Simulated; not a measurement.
# Sc on Au(110): change of the work function

Wanted: Δφ(θ) for Sc/Au(110), starting from the hollow site.

Main program and level: unnamed code; plane-wave DFT, PBE, built-in PAW.

## (1) The starting structure

The cell holds 5 atoms: 5 Au. Its edges and angles: a = 4.080 Å, b = 2.885 Å, c = 23.770 Å, α = 90.0°, β = 90.0°, γ = 90.0°. Vacuum lies along c.

## (2) The clean slab

The bare slab comes first, as the zero from which every change is counted. The two lowest layers are held at bulk places and the upper ones relax. The dipole correction removes the false field that a one-sided slab makes across the periodic vacuum, so each face gets a flat vacuum level of its own.

input.yaml

```yaml
crystal:
  lattice:
    - [4.08, 0.0, 0.0]
    - [0.0, 2.8849956672, 0.0]
    - [0.0, 0.0, 23.7699913345]
  atoms:
    - { symbol: Au, position: [0.0, 0.0, 0.3786286614] }
    - { symbol: Au, position: [0.5, 0.5, 0.4393143307] }
    - { symbol: Au, position: [0.0, 0.0, 0.5] }
    - { symbol: Au, position: [0.5, 0.5, 0.5606856693] }
    - { symbol: Au, position: [0.0, 0.0, 0.6213713386] }
kpoints:
  mp_grid: { grid: [7, 10, 1] }
hamiltonian:
  xc: pbe
scf:
  occupations: { method: fermi_dirac, width: 0.1 }
  convergence: { dr2_threshold: 1.0e-08 }
efield:
  axis: 3
  dipole_correction: true
  ramp_position: 0.97
  ramp_width: 0.06
relax:
  f_tol: 0.02
  max_steps: 60
  constraints: [{ sites: [0, 1] }]
output:
  write_potential: true
  write_density: true
  volumetric_format: npy
```

Launch:

```sh
dft run input.yaml --threads 4 --pin off --max-ram 12288MiB --backend cpu --events-out ev --progress --plain --runs-dir out
```

Numbers of over 12 decimals in the logs are rounded to 6 here.

The log of the run:

```text
Engine: dft, aarch64-unknown-linux-gnu
Pseudopotentials: kind: paw
Pseudopotential: Au, paw, valence charge 19, recommended cutoff 420 eV (normal), Au.paw
Functional definition: PBE
  parameter kappa = 0.804
  parameter beta = 0.066725
  exchange = pbe_x(kappa = kappa, mu = beta*pi^2/3)
  correlation = pbe_c(beta = beta)
Crystal: 5 atoms, lattice volume = 279.791 Å³
Basis set: ecut = 420 eV, 5463 PW (Γ), exchange–correlation on 60×40×320 points (8 copies of the dense FFT grid, shifted against one another)
Bands: 57, of which v1, the nominal top of the filled ones, is band 48 counted from 1 (47 counted from 0)
Symmetry: 4 space group operations
k-points: 24 of 70
Non-local potential: Au, projectors of the file, l = 0: 3, l = 1: 2, l = 2: 2, l = 3: 1
PAW form: soft (Blöchl's): semilocal exchange-correlation on the pseudo side does not see the compensation charge
PAW one-centre angular grid: Au, 590 points (default); XC on 64 Gauss nodes
Initial density: superposition of atomic densities (neutral atoms: chi_scale 0, normalization atom), corrected by the library's trained network
Initial wavefunctions: pseudopotential atomic-orbital guess
Functional: x = pbe(κ = 0.804, μ = 0.219515), c = pbe(β = 0.066725)
SCF iter   1: F=—  HF=-65745.242347 eV  |F-HF|=—  |Δ(HF+E_count)|=         —  Δρ=2.20e-3  dr2=1.01e-1  ethr=1.77e-3  p=0.000 e·Å  D=4.73e-14 V/Å  ΔV_dip=-0.00 eV  dr2_dipole=4.62e-8  V_vac-E_F(+/−)=4.69/4.69 eV  ⟨swp⟩=8.5  Hψ=5885  notcnv=0  defer=17
efield: sawtooth ramp at fractional position 0.9700 (set: `efield.ramp_position`, or a place that a band, a saddle search or an elastic batch's reference lends), width 0.0600; the density the first Hamiltonian is built on has a dipole p = 0.000 e·Å; the dipole correction subtracts the counter field D = 4.73e-14 V/Å, which shifts the + side's vacuum level by -0.00 eV against the − side's; the planar-averaged density in the ramp window peaks in size at 5.0e-6 e/Å³
preconditioner: auto → LDOS  [metal: Δε(μ)=0.060 eV  Ē_g=8.421 eV  σ=0.100 eV  W_gap=0.15  n_scr=52 (ndim 8)  ℏωp=16.5 eV  f_vac=0.631  D(μ)=1.71/eV (n_scr^D=6)  β→1.0]
SCF iter   2: F=—  HF=-65745.252302 eV  |F-HF|=—  |Δ(HF+E_count)|=   9.96e-3  Δρ=2.29e-3  dr2=4.74e-2  ethr=1.06e-4  p=-0.000 e·Å  D=-2.97e-5 V/Å  ΔV_dip=0.00 eV  dr2_dipole=9.20e-8  V_vac-E_F(+/−)=5.08/5.08 eV  ⟨swp⟩=2.6  Hψ=2728  notcnv=0  defer=55
SCF iter   3: F=—  HF=-65745.243536 eV  |F-HF|=—  |Δ(HF+E_count)|=   8.77e-3  Δρ=3.53e-4  dr2=2.35e-4  ethr=4.99e-5  p=-0.000 e·Å  D=-1.08e-5 V/Å  ΔV_dip=0.00 eV  dr2_dipole=1.53e-8  V_vac-E_F(+/−)=5.00/5.00 eV  ⟨swp⟩=2.0  Hψ=2070  notcnv=0  defer=55
SCF iter   4: F=—  HF=-65745.243530 eV  |F-HF|=—  |Δ(HF+E_count)|=   5.59e-6  Δρ=1.24e-4  dr2=4.41e-5  ethr=2.47e-7  p=-0.000 e·Å  D=-2.84e-6 V/Å  ΔV_dip=0.00 eV  dr2_dipole=1.33e-9  V_vac-E_F(+/−)=5.01/5.01 eV  ⟨swp⟩=3.5  Hψ=2949  notcnv=0  defer=55
SCF iter   5: F=—  HF=-65745.243545 eV  |F-HF|=—  |Δ(HF+E_count)|=   1.44e-5  Δρ=3.32e-5  dr2=3.75e-6  ethr=4.64e-8  p=-0.000 e·Å  D=-2.44e-7 V/Å  ΔV_dip=0.00 eV  dr2_dipole=5.65e-11  V_vac-E_F(+/−)=5.01/5.01 eV  ⟨swp⟩=2.0  Hψ=1975  notcnv=0  defer=55
SCF iter   6: F=—  HF=-65745.243573 eV  |F-HF|=—  |Δ(HF+E_count)|=   2.80e-5  Δρ=9.32e-6  dr2=2.35e-7  ethr=3.95e-9  p=-0.000 e·Å  D=-7.64e-8 V/Å  ΔV_dip=0.00 eV  dr2_dipole=8.48e-12  V_vac-E_F(+/−)=5.01/5.01 eV  ⟨swp⟩=2.3  Hψ=2263  notcnv=0  defer=54
SCF iter   7: F=—  HF=-65745.243573 eV  |F-HF|=—  |Δ(HF+E_count)|=   3.52e-7  Δρ=3.52e-6  dr2=6.05e-8  ethr=2.47e-10  p=-0.000 e·Å  D=-2.02e-9 V/Å  ΔV_dip=0.00 eV  dr2_dipole=1.40e-13  V_vac-E_F(+/−)=5.01/5.01 eV  ⟨swp⟩=3.1  Hψ=2646  notcnv=0  defer=54
SCF iter   8: F=-65745.243573 eV  HF=-65745.243573 eV  |F-HF|=2.29e-8  |Δ(HF+E_count)|=   8.99e-9  Δρ=8.33e-7  dr2=1.68e-9  ethr=1.05e-11  p=-0.000 e·Å  D=-5.68e-9 V/Å  ΔV_dip=0.00 eV  dr2_dipole=3.27e-14  V_vac-E_F(+/−)=5.01/5.01 eV  ⟨swp⟩=8.2  Hψ=9797  notcnv=0
SCF 1 converged in 8 iterations: F = -65745.243573 eV  dr2 = 1.68e-9
  greatest PAW one-centre occupation: 1.000 electrons in one spin orbital (limit 2), on the Au atom at site 1 (counted from 0), in its partial waves of l = 0
relax step   1: F+E_penalty+E_count = -65745.24357306 eV  Δ(F+E_penalty+E_count) = +0.000e0 eV  max|allowed force component| = 7.127e-1 eV/Å  Δτ_max = 0.0000 Å  (8 SCF iters, accepted)
Initial density: handed on by an earlier stage of this run
Initial wavefunctions: those handed on with the density
iter 1 solved again at ethr=7.04e-5 eV; its pass at ethr=3.10e-3 eV (dr2=6.69e-2 eV) is discarded
SCF iter   1: F=—  HF=-65745.333863 eV  |F-HF|=—  |Δ(HF+E_count)|=         —  Δρ=4.79e-3  dr2=6.70e-2  ethr=7.04e-5  p=0.000 e·Å  D=1.40e-6 V/Å  ΔV_dip=-0.00 eV  dr2_dipole=3.83e-3  V_vac-E_F(+/−)=5.04/5.04 eV  ⟨swp⟩=1.9  Hψ=5565  notcnv=0  defer=54
efield: sawtooth ramp at fractional position 0.9700 (set: `efield.ramp_position`, or a place that a band, a saddle search or an elastic batch's reference lends), width 0.0600; the density the first Hamiltonian is built on has a dipole p = 0.000 e·Å; the dipole correction subtracts the counter field D = 1.40e-6 V/Å, which shifts the + side's vacuum level by -0.00 eV against the − side's; the planar-averaged density in the ramp window peaks in size at 3.7e-6 e/Å³
preconditioner: auto → LDOS  [metal: Δε(μ)=0.143 eV  Ē_g=8.448 eV  σ=0.100 eV  W_gap=0.31  n_scr=52 (ndim 8)  ℏωp=16.5 eV  f_vac=0.627  D(μ)=1.65/eV (n_scr^D=6)  β→1.0]
SCF iter   2: F=—  HF=-65745.336024 eV  |F-HF|=—  |Δ(HF+E_count)|=   2.16e-3  Δρ=3.09e-3  dr2=7.97e-2  ethr=7.04e-5  p=0.006 e·Å  D=4.05e-3 V/Å  ΔV_dip=-0.10 eV  dr2_dipole=9.17e-3  V_vac-E_F(+/−)=4.90/5.00 eV  ⟨swp⟩=2.1  Hψ=2467  notcnv=0  defer=54
SCF iter   3: F=—  HF=-65745.319582 eV  |F-HF|=—  |Δ(HF+E_count)|=   1.64e-2  Δρ=6.29e-4  dr2=1.22e-3  ethr=7.04e-5  p=0.000 e·Å  D=1.75e-5 V/Å  ΔV_dip=-0.00 eV  dr2_dipole=4.68e-5  V_vac-E_F(+/−)=5.01/5.01 eV  ⟨swp⟩=2.1  Hψ=2129  notcnv=0  defer=54
SCF iter   4: F=—  HF=-65745.319395 eV  |F-HF|=—  |Δ(HF+E_count)|=   1.87e-4  Δρ=2.40e-4  dr2=2.26e-4  ethr=1.28e-6  p=0.000 e·Å  D=2.10e-4 V/Å  ΔV_dip=-0.00 eV  dr2_dipole=5.38e-6  V_vac-E_F(+/−)=4.99/5.00 eV  ⟨swp⟩=3.0  Hψ=2765  notcnv=0  defer=54
SCF iter   5: F=—  HF=-65745.319344 eV  |F-HF|=—  |Δ(HF+E_count)|=   5.11e-5  Δρ=7.34e-5  dr2=2.07e-5  ethr=2.38e-7  p=0.000 e·Å  D=6.97e-5 V/Å  ΔV_dip=-0.00 eV  dr2_dipole=1.16e-6  V_vac-E_F(+/−)=5.00/5.00 eV  ⟨swp⟩=2.0  Hψ=1946  notcnv=0  defer=54
[...]
SCF iter   2: F=—  HF=-65745.326582 eV  |F-HF|=—  |Δ(HF+E_count)|=   7.06e-4  Δρ=1.27e-3  dr2=1.19e-2  ethr=9.07e-6  p=0.005 e·Å  D=3.01e-3 V/Å  ΔV_dip=-0.07 eV  dr2_dipole=2.15e-3  V_vac-E_F(+/−)=4.94/5.01 eV  ⟨swp⟩=2.2  Hψ=2654  notcnv=0  defer=57
SCF iter   3: F=—  HF=-65745.324175 eV  |F-HF|=—  |Δ(HF+E_count)|=   2.41e-3  Δρ=2.21e-4  dr2=2.03e-4  ethr=9.07e-6  p=0.001 e·Å  D=5.97e-4 V/Å  ΔV_dip=-0.01 eV  dr2_dipole=3.32e-5  V_vac-E_F(+/−)=4.99/5.01 eV  ⟨swp⟩=2.0  Hψ=2128  notcnv=0  defer=57
SCF iter   4: F=—  HF=-65745.324152 eV  |F-HF|=—  |Δ(HF+E_count)|=   2.26e-5  Δρ=9.30e-5  dr2=4.28e-5  ethr=2.13e-7  p=0.001 e·Å  D=5.29e-4 V/Å  ΔV_dip=-0.01 eV  dr2_dipole=4.82e-6  V_vac-E_F(+/−)=4.99/5.00 eV  ⟨swp⟩=3.4  Hψ=2750  notcnv=0  defer=57
SCF iter   5: F=—  HF=-65745.324168 eV  |F-HF|=—  |Δ(HF+E_count)|=   1.57e-5  Δρ=3.19e-5  dr2=4.61e-6  ethr=4.50e-8  p=0.001 e·Å  D=4.33e-4 V/Å  ΔV_dip=-0.01 eV  dr2_dipole=7.37e-7  V_vac-E_F(+/−)=4.99/5.00 eV  ⟨swp⟩=2.0  Hψ=1904  notcnv=0  defer=57
SCF iter   6: F=—  HF=-65745.324202 eV  |F-HF|=—  |Δ(HF+E_count)|=   3.40e-5  Δρ=5.25e-6  dr2=1.64e-7  ethr=4.85e-9  p=0.001 e·Å  D=3.77e-4 V/Å  ΔV_dip=-0.01 eV  dr2_dipole=6.42e-9  V_vac-E_F(+/−)=5.00/5.00 eV  ⟨swp⟩=2.0  Hψ=2051  notcnv=0  defer=57
SCF iter   7: F=-65745.324202 eV  HF=-65745.324202 eV  |F-HF|=5.03e-8  |Δ(HF+E_count)|=   7.01e-8  Δρ=1.71e-6  dr2=8.09e-9  ethr=1.05e-11  p=0.001 e·Å  D=3.77e-4 V/Å  ΔV_dip=-0.01 eV  dr2_dipole=5.46e-10  V_vac-E_F(+/−)=5.00/5.00 eV  ⟨swp⟩=8.8  Hψ=10527  notcnv=0
SCF 3 converged in 7 iterations: F = -65745.324202 eV  dr2 = 8.09e-9
relax step   3: F+E_penalty+E_count = -65745.32420190 eV  Δ(F+E_penalty+E_count) = -4.853e-3 eV  max|allowed force component| = 2.953e-2 eV/Å  Δτ_max = 0.0500 Å  (7 SCF iters, accepted)
SCF iter   1: F=—  HF=-65745.324587 eV  |F-HF|=—  |Δ(HF+E_count)|=         —  Δρ=4.03e-4  dr2=5.17e-4  ethr=5.89e-6  p=0.001 e·Å  D=3.77e-4 V/Å  ΔV_dip=-0.01 eV  dr2_dipole=5.29e-5  V_vac-E_F(+/−)=5.00/5.01 eV  ⟨swp⟩=3.2  Hψ=3168  notcnv=0  defer=57
efield: sawtooth ramp at fractional position 0.9700 (set: `efield.ramp_position`, or a place that a band, a saddle search or an elastic batch's reference lends), width 0.0600; the density the first Hamiltonian is built on has a dipole p = 0.001 e·Å; the dipole correction subtracts the counter field D = 3.77e-4 V/Å, which shifts the + side's vacuum level by -0.01 eV against the − side's; the planar-averaged density in the ramp window peaks in size at 7.7e-6 e/Å³
preconditioner: auto → LDOS  [metal: Δε(μ)=0.211 eV  Ē_g=8.392 eV  σ=0.100 eV  W_gap=0.43  n_scr=52 (ndim 8)  ℏωp=16.5 eV  f_vac=0.624  D(μ)=1.63/eV (n_scr^D=6)  β→1.0]
SCF iter   2: F=—  HF=-65745.324624 eV  |F-HF|=—  |Δ(HF+E_count)|=   3.71e-5  Δρ=3.30e-4  dr2=7.19e-4  ethr=5.44e-7  p=0.002 e·Å  D=1.19e-3 V/Å  ΔV_dip=-0.03 eV  dr2_dipole=1.16e-4  V_vac-E_F(+/−)=4.98/5.01 eV  ⟨swp⟩=2.6  Hψ=2923  notcnv=0  defer=57
SCF iter   3: F=—  HF=-65745.324473 eV  |F-HF|=—  |Δ(HF+E_count)|=   1.52e-4  Δρ=6.71e-5  dr2=1.87e-5  ethr=5.44e-7  p=0.001 e·Å  D=4.76e-4 V/Å  ΔV_dip=-0.01 eV  dr2_dipole=7.72e-7  V_vac-E_F(+/−)=5.00/5.01 eV  ⟨swp⟩=2.0  Hψ=2190  notcnv=0  defer=57
SCF iter   4: F=—  HF=-65745.324481 eV  |F-HF|=—  |Δ(HF+E_count)|=   8.66e-6  Δρ=2.63e-5  dr2=2.72e-6  ethr=1.97e-8  p=0.001 e·Å  D=5.27e-4 V/Å  ΔV_dip=-0.01 eV  dr2_dipole=3.66e-8  V_vac-E_F(+/−)=4.99/5.01 eV  ⟨swp⟩=2.8  Hψ=2529  notcnv=0  defer=57
SCF iter   5: F=—  HF=-65745.324502 eV  |F-HF|=—  |Δ(HF+E_count)|=   2.06e-5  Δρ=6.76e-6  dr2=1.63e-7  ethr=2.86e-9  p=0.001 e·Å  D=5.12e-4 V/Å  ΔV_dip=-0.01 eV  dr2_dipole=1.26e-8  V_vac-E_F(+/−)=4.99/5.01 eV  ⟨swp⟩=2.1  Hψ=1977  notcnv=0  defer=57
SCF iter   6: F=—  HF=-65745.324502 eV  |F-HF|=—  |Δ(HF+E_count)|=   7.76e-9  Δρ=1.32e-6  dr2=1.02e-8  ethr=1.71e-10  p=0.001 e·Å  D=5.03e-4 V/Å  ΔV_dip=-0.01 eV  dr2_dipole=8.11e-10  V_vac-E_F(+/−)=4.99/5.01 eV  ⟨swp⟩=2.0  Hψ=2319  notcnv=0  defer=57
SCF iter   7: F=-65745.324502 eV  HF=-65745.324502 eV  |F-HF|=4.28e-9  |Δ(HF+E_count)|=   6.81e-9  Δρ=3.68e-7  dr2=3.89e-10  ethr=1.05e-11  p=0.001 e·Å  D=5.03e-4 V/Å  ΔV_dip=-0.01 eV  dr2_dipole=5.80e-14  V_vac-E_F(+/−)=4.99/5.01 eV  ⟨swp⟩=9.8  Hψ=9065  notcnv=0
SCF 4 converged in 7 iterations: F = -65745.324502 eV  dr2 = 3.89e-10
relax step   4: F+E_penalty+E_count = -65745.32450200 eV  Δ(F+E_penalty+E_count) = -3.001e-4 eV  max|allowed force component| = 2.393e-3 eV/Å  Δτ_max = 0.0142 Å  (7 SCF iters, accepted)
NSCF: frozen V_eff on 24 k-points
the band table was solved once a step of the walk had ended and its energy, with any forces and stress, was formed, with the checks that follow a solve (7534 applications of the Hamiltonian). They found nothing against the state; the energy, forces and stress were not computed again (output.eigenvalues in the input reference)
WARN: The output density's exchange-correlation potential varies sharply where the density is thin. Do not read a vacuum level from v_tot or v_xc, or from such a field of the output density. On a cell that repeats whose density bears no net charge and no dipole along the vacuum's axis use v_es (v_loc + v_h of the components); under efield.dipole_correction with no amplitude use v_es + v_field, which holds any externa [...]
SCF converged after 7 iterations
Free energy (F): -65745.324502 eV
Harris-Foulkes:  -65745.324502 eV  (|F-HF|=4.28e-9)
Internal energy: -65745.271840 eV  (E = F + TS)
E sigma→0 (E₀):  -65745.298171 eV
Entropy (-TS):   -0.052662 eV (-10.532 meV/atom)
Fermi energy:    2.730034 eV
Dipole field:    D = 0.000503 V/Å  (p = 0.000777 e·Å, saw-weighted, corrected)
Work function:   Φ+ = 4.9946 eV   Φ− = 5.0066 eV
Levels:          The Fermi level and band energies are counted from a zero that moves with the ramp; work functions are not
--- Per-component energies (eV) ---
  E_band       = -2684.778231
  E_kinetic    = 3020.743951
  E_local      = -138905.064595  (includes V_loc(G=0)·N_el)
  E_nonlocal   = 372.630086
  E_hartree    = 68003.824534
  E_xc         = -1135.975125
  E_vxc        = -1370.313983  (∫ρ·V_xc dr)
  E_paw        = -48534.927066  (= ΣΔE_a)
  E_vpaw       = -1810.424327  (= ΣTr[D̂ρ^β])
  E_aug_tail   = 0.007224  (compensation charges beyond the density's cutoff)
  E_efield     = 0.000000  (sawtooth field / dipole correction)
  E_vefield    = -0.004789  (∫n·V_field dr)
  E_ewald      = 51433.489151
  E_smearing   = -0.052662  (= −TS)
  E_closure    = 0.000000  (closes the sum)
  Σ components = -65745.324502   (vs F -65745.324502, Δ=0.00e0)
--- Forces (eV/Å), atoms counted from 1 ---
  atom   1  Au    -0.00000000     0.00000000     0.18655856
  atom   2  Au    -0.00000000    -0.00000000    -0.18787524
  atom   3  Au     0.00000000     0.00000000     0.00194427
  atom   4  Au     0.00000000     0.00000000    -0.00239306
  atom   5  Au     0.00000000    -0.00000000     0.00175297
  max |Σ_I F_I| component: 1.25e-5 eV/Å
--- Band table (eV; the first three rows and the last of 24) ---
  k-point 0: bands = [... 44 lower, 0.8018, 0.9628, 1.2044, 1.2939, 3.1271, 5.4980, 5.8614, 7.4091, ... 5 higher]
  k-point 1: bands = [... 44 lower, 0.7056, 0.9612, 1.1396, 1.3978, 3.3806, 6.0827, 6.0838, 7.6054, ... 5 higher]
  k-point 2: bands = [... 44 lower, 0.6437, 0.8886, 1.2110, 1.7069, 4.0386, 6.6441, 7.4765, 8.0798, ... 5 higher]
  k-point 23: bands = [... 44 lower, 1.1267, 3.3414, 3.5457, 5.5369, 5.6203, 6.2326, 6.3159, 6.6006, ... 5 higher]
--- Relaxed structure (4 steps of the walk, 4 accepted, 0 SCFs on fresh bases) ---
  F+E_penalty+E_count = -65745.32450200 eV   max|allowed force component| = 2.393e-3 eV/Å
  atoms:
    - { symbol: Au, position: [0.0, 0.0, 0.3786286614] }
    - { symbol: Au, position: [0.5, 0.500000, 0.439314] }
    - { symbol: Au, position: [0, 0, 0.504071] }
    - { symbol: Au, position: [0.5, 0.500000, 0.570835] }
    - { symbol: Au, position: [0, 0, 0.628253] }
```

It took 36 s on 4 threads of Arm Neoverse V1, shared host; peak memory 0.74 GiB; 2.3 min of CPU time.

The steps of the relaxation:

```tsv
step	energy less that of the first step (eV)	largest force component (eV/Å)
1	0.0000	0.7127
2	-0.0758	0.0951
3	-0.0806	0.0295
4	-0.0809	0.0024
```

Forces are held to the 4 operations that the run works with; a distortion that breaks them can't arise in this run.

The atoms that moved most (Å):

```tsv
atom	dx	dy	dz	length
Au4	0.000	0.000	0.241	0.241
Au5	0.000	0.000	0.164	0.164
Au3	0.000	0.000	0.097	0.097
```

Final coordinates:

```cif
data_structure
_symmetry_space_group_name_H-M 'P 1'
_symmetry_Int_Tables_number 1
_cell_length_a 4.0800
_cell_length_b 2.8850
_cell_length_c 23.7700
_cell_angle_alpha 90.000
_cell_angle_beta 90.000
_cell_angle_gamma 90.000
_cell_volume 279.79
loop_
_atom_site_label
_atom_site_type_symbol
_atom_site_fract_x
_atom_site_fract_y
_atom_site_fract_z
_atom_site_occupancy
Au1 Au 0.00000 0.00000 0.37863 1
Au2 Au 0.50000 0.50000 0.43931 1
Au3 Au 0.00000 0.00000 0.50407 1
Au4 Au 0.50000 0.50000 0.57083 1
Au5 Au 0.00000 0.00000 0.62825 1
```

Numbers from this step:

```
energy at zero smearing   : -65745.2982 eV
work function, upper face : 4.995 eV
dipole along the normal   : 7.77e-4 e·Å
```

Running mean over 1.442 Å of the planar mean; the ramp of the sawtooth is left out. Table of electron's electrostatic potential energy less the Fermi level by z:

```tsv
z (Å)	electron's electrostatic potential energy less the Fermi level (eV)
3.0	5.01
3.5	5.01
4.0	5.01
4.5	5.01
5.0	5.01
5.5	5.00
6.0	4.99
6.5	4.94
7.0	4.74
7.5	3.82
8.0	0.740
8.5	-3.68
9.0	-6.98
9.5	-8.05
10.0	-8.25
10.5	-8.07
11.0	-7.71
11.5	-7.71
12.0	-7.77
12.5	-7.36
13.0	-7.39
13.5	-8.19
14.0	-8.87
14.5	-8.65
15.0	-7.03
15.5	-3.18
16.0	1.25
16.5	4.05
17.0	4.77
17.5	4.94
18.0	4.98
18.5	4.99
19.0	4.99
19.5	4.99
20.0	4.99
20.5	4.99
```

The relaxation took 4 steps and lowered the energy by 0.081 eV; the largest force on the free atoms ends at 0.0024 eV/Å.

The work function of the upper face is 4.99 eV.

[end of part 1 of 5]

[Logs are printed without paths, hosts, clocks, repeated set-up lines and the standing remarks that a program may print on its own settings, such as how far it seeks lower states.]

[Hosts, paths, dates, database ids (printed as entryN), source tags and the programs' standing remarks are cut or masked in the printed files.]

[Maps of the electrostatic potential energy from the program leave out the sawtooth potential of an applied field or a dipole correction, so their vacuum need not be flat; planar profiles and work functions include it.]
